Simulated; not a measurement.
Mg(SeH)(OSiH3) (H4MgOSeSi), SMILES [SiH3][O][Mg][SeH].

Coordinates come from a B3LYP-D3(BJ)/def2-SVP optimisation. The structure was generated by enumeration; whether it is a known compound was not checked. The values are those of a single conformer.

Two levels are set side by side: PBE/def2-SVPD and CAM-B3LYP/def2-SVPD. Energy differences of separate SCF runs at the same geometry; the states with an electron removed or added have multiplicity 2 and 2. Differences are taken from unrounded values.

```
quantity                            PBE
---------------------------------  ----
vertical ionisation energy (eV)    8.69
vertical electron affinity (eV)    0.50
vertical singlet–triplet gap (eV)  3.80
```

**Question.** These are the PBE values. What does CAM-B3LYP give? (An estimate is asked for; the answer gives what the named calculation found.)

**Answer.** 
```csv
quantity,CAM-B3LYP,PBE minus CAM-B3LYP
vertical ionisation energy (eV),9.35,-0.66
vertical electron affinity (eV),0.32,0.18
vertical singlet–triplet gap (eV),4.22,-0.42
```
